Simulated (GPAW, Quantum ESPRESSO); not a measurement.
A Quantum ESPRESSO input for a self-consistent single point of a (001) slab of LaCuO3 (cut from a parent of space group no. 221; 10 atoms in the cell) (DFT, PBE, plane waves, SSSP 1.1.2 efficiency (PBE) pseudopotentials):

```fortran
&control
   calculation = 'scf'
   prefix = 'CuLaO3'
   outdir = './work'
   pseudo_dir = './'
   tprnfor = .true.
   tstress = .true.
/
&system
   ibrav = 0
   nat = 10
   ntyp = 3
   ecutwfc = 55
   ecutrho = 440
   occupations = 'smearing'
   smearing = 'gaussian'
   degauss = 0.0073499
/
&electrons
   conv_thr = 1.0d-9
   mixing_beta = 0.3
   mixing_mode = 'local-TF'
/
ATOMIC_SPECIES
La   138.9055  La.GGA-PBE-paw-v1.0.UPF
Cu    63.5460  Cu_pbe_v1.2.uspp.F.UPF
O     15.9990  O.pbe-n-kjpaw_psl.0.1.UPF
ATOMIC_POSITIONS crystal
La    0.500000000    0.500000000    0.336937000
La    0.500000000    0.500000000    0.554351000
Cu    0.000000000    0.000000000    0.445644000
Cu    0.000000000    0.000000000    0.663063000
O     0.500000000    0.000000000    0.445644000
O     0.000000000    0.500000000    0.445644000
O     0.000000000    0.000000000    0.336937000
O     0.500000000    0.000000000    0.663063000
O     0.000000000    0.500000000    0.663063000
O     0.000000000    0.000000000    0.554351000
K_POINTS automatic
6 6 1  0 0 0
CELL_PARAMETERS angstrom
   3.871670000     0.000000000     0.000000000
   0.000000000     3.871670000     0.000000000
   0.000000000     0.000000000    17.807500000
```

Task: Translate this input to GPAW.

Result: One input that does it (others would too):

```python
from ase import Atoms
from ase.units import GPa
from gpaw import GPAW

atoms = Atoms(['La', 'La', 'Cu', 'Cu', 'O', 'O', 'O', 'O', 'O', 'O'],
              cell=[[3.871670, 0.000000, 0.000000],
                    [0.000000, 3.871670, 0.000000],
                    [0.000000, 0.000000, 17.807500]],
              scaled_positions=[[0.500000, 0.500000, 0.336937],
                                [0.500000, 0.500000, 0.554351],
                                [0.000000, 0.000000, 0.445644],
                                [0.000000, 0.000000, 0.663063],
                                [0.500000, 0.000000, 0.445644],
                                [0.000000, 0.500000, 0.445644],
                                [0.000000, 0.000000, 0.336937],
                                [0.500000, 0.000000, 0.663063],
                                [0.000000, 0.500000, 0.663063],
                                [0.000000, 0.000000, 0.554351]],
              pbc=True)

calc = GPAW(mode={'name': 'pw', 'ecut': 950},
            xc='PBE',
            kpts={'size': (6, 6, 1), 'gamma': True},
            occupations={'name': 'methfessel-paxton', 'width': 0.1, 'order': 0},
            nbands=-16,
            symmetry={'symmorphic': False, 'tolerance': 0.0005},
            maxiter=100,
            txt='-')

atoms.calc = calc

energy = atoms.get_potential_energy()
print('Energy (eV):', round(energy, 6))
forces = atoms.get_forces()
print('Forces (eV/Ang):')
print(forces.round(5))
stress = atoms.get_stress()
print('Stress (GPa, Voigt):', (stress / GPa).round(4))
```

Basis settings and potentials, where a program has them, do not carry over. This input uses DFT PBE, plane waves, GPAW PAW datasets PBE (gpaw-data 1.0.1).

The starting cell comes from a database of computed structures (which also holds hypothetical and non-ambient phases and stackings), without a prior relaxation at this level. The slab is cut from that crystal, and its faces are unrelaxed.
